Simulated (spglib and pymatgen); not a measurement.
**OsO2 in Pa-3**

Space group Pa-3 (No. 205); a = b = c = 4.896 Å, α = β = γ = 90.00°

| atom | site | symmetry | x | y | z |
|---|---|---|---|---|---|
| Os | 4a | .-3. | 0.0000 | 0.0000 | 0.0000 |
| O | 8c | .3. | 0.3495 | 0.3495 | 0.3495 |

Expand the sites to the full conventional cell.

12 atoms, in fractional coordinates:

```csv
atom,x,y,z
Os,0.0000,0.0000,0.0000
Os,0.0000,0.5000,0.5000
Os,0.5000,0.0000,0.5000
Os,0.5000,0.5000,0.0000
O,0.1505,0.6505,0.8495
O,0.1505,0.8495,0.3495
O,0.3495,0.1505,0.8495
O,0.3495,0.3495,0.3495
O,0.6505,0.6505,0.6505
O,0.6505,0.8495,0.1505
O,0.8495,0.1505,0.6505
O,0.8495,0.3495,0.1505
```

Coordinates from mp-1095264 of the Materials Project (computed, not measured). Worked out with spglib and pymatgen to 0.01 Å.
